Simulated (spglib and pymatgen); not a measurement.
Space group P6/mmm (No. 191); a = b = 4.775 Å, c = 3.903 Å, α = β = 90.00°, γ = 120.00°

| atom | site | symmetry | x | y | z |
|---|---|---|---|---|---|
| Lu | 1a | 6/mmm | 0.0000 | 0.0000 | 0.0000 |
| Ni | 3g | mmm | 0.5000 | 0.5000 | 0.5000 |
| Ni | 2c | -6m2 | 0.3333 | 0.6667 | 0.0000 |

Task: Generate every atomic position in the conventional cell.

Result: 6 atoms, in fractional coordinates:

```
atom       x       y       z
----  ------  ------  ------
Lu    0.0000  0.0000  0.0000
Ni    0.0000  0.5000  0.5000
Ni    0.5000  0.0000  0.5000
Ni    0.5000  0.5000  0.5000
Ni    0.3333  0.6667  0.0000
Ni    0.6667  0.3333  0.0000
```

The structure is the DFT-relaxed one (GGA, GGA+U or r2SCAN) of Materials Project entry mp-11491. (spglib and pymatgen; tolerance 0.01 Å.)
